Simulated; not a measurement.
Breaking a bond: SMILES FC (CH3F). The C1–H5 bond (C1 also carries F, H, H; H5 carries nothing else) is stretched with both fragments frozen at the PBE0/def2-TZVP optimised geometry.

Computed with FIC MRCISD+Q on CASSCF(2,2)/cc-pVDZ, frozen core.

### Question
Relative to R = 1.09 Å, what are the energies at R = 0.98, 1.27, 1.34, 1.65 Å?

### Answer
32.2 kJ/mol at 0.98 Å, 31.4 kJ/mol at 1.27 Å, 56.9 kJ/mol at 1.34 Å, 188.5 kJ/mol at 1.65 Å.
